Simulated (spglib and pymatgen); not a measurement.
Space group Pbca (No. 61); a = 6.9020 Å, b = 7.2029 Å, c = 10.0138 Å, α = 90.00°, β = 90.00°, γ = 90.00°

```csv
atom,site,symmetry,x,y,z
Ag,8c,1,0.3868,0.4752,0.1192
N,8c,1,0.3769,0.3639,0.4030
O,8c,1,0.2622,0.4832,0.3556
O,8c,1,0.4956,0.2843,0.3267
O,8c,1,0.3723,0.1724,0.0269
```

**Question.** Decompose the zone-centre vibrations into irreducible representations and say which are IR or Raman active.

**Answer.** Point group mmm, 40 atoms in the primitive cell, 120 modes. Γ = 15Ag + 15B1g + 15B2g + 15B3g + 15Au + 15B1u + 15B2u + 15B3u. Acoustic: B1u + B2u + B3u. IR active: 14B1u + 14B2u + 14B3u. Raman active: 15Ag + 15B1g + 15B2g + 15B3g. Silent: 15Au. (Labels as in phonopy's character tables, standard setting.)

Structure: Materials Project mp-638686, relaxed with DFT. By spglib and pymatgen, symprec 0.01 Å.
